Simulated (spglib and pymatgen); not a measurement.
K$_{2}$NiF$_{4}$ in I4/mmm

```cif
data_F8K4Ni2
_chemical_formula_sum 'K4 Ni2 F8'
_space_group_name_H-M_alt 'I4/mmm'
_space_group_IT_number 139
_space_group_name_Hall '-I 4 2'
_cell_length_a 4.00214
_cell_length_b 4.00214
_cell_length_c 12.99961
_cell_angle_alpha 90.000
_cell_angle_beta 90.000
_cell_angle_gamma 90.000
loop_
_atom_site_label
_atom_site_type_symbol
_atom_site_symmetry_multiplicity
_atom_site_Wyckoff_symbol
_atom_site_fract_x
_atom_site_fract_y
_atom_site_fract_z
_atom_site_occupancy
K1 K 4 e 0.00000 0.00000 0.35492 1
Ni1 Ni 2 a 0.00000 0.00000 0.00000 1
F1 F 4 c 0.00000 0.50000 0.00000 1
F2 F 4 e 0.00000 0.00000 0.15396 1
```

**Question.** Decompose the zone-centre vibrations into irreducible representations and say which are IR or Raman active.

**Answer.** Point group 4/mmm, 7 atoms in the primitive cell, 21 modes. Γ = 2A1g + 2Eg + 4A2u + B2u + 5Eu. Acoustic: A2u + Eu. IR active: 3A2u + 4Eu. Raman active: 2A1g + 2Eg. Silent: B2u. (Labels as in phonopy's character tables, standard setting.)

Structure: Materials Project mp-556546, relaxed with DFT. Analysis: spglib and pymatgen, 0.01 Å.
